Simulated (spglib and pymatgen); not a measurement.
# EuPd₂ structure problem

EuPd2: cubic, a = 7.7710 Å, b = 7.7710 Å, c = 7.7710 Å, α = 90.00°, β = 90.00°, γ = 90.00°.

Task: Compute d for (230) and (-2 -1 3) and their interplanar angle.

Result: d(230) = 2.155 Å, d(-2 -1 3) = 2.077 Å, angle between normals 121.3°; both lie in the zone [9 -6 4].

Task: Compute d for (320) and (-1 2 2) and their interplanar angle.

Result: d(320) = 2.155 Å, d(-1 2 2) = 2.590 Å, angle between normals 84.7°; both lie in the zone [2 -3 4].

Task: Give the spacings of the planes (3 -2 1) and (-2 1 1) and the angle between them.

Result: d(3 -2 1) = 2.077 Å, d(-2 1 1) = 3.172 Å, angle between normals 139.8°; both lie in the zone [-3 -5 -1].

Coordinates from mp-1854 of the Materials Project (computed, not measured). (spglib and pymatgen; tolerance 0.01 Å.)
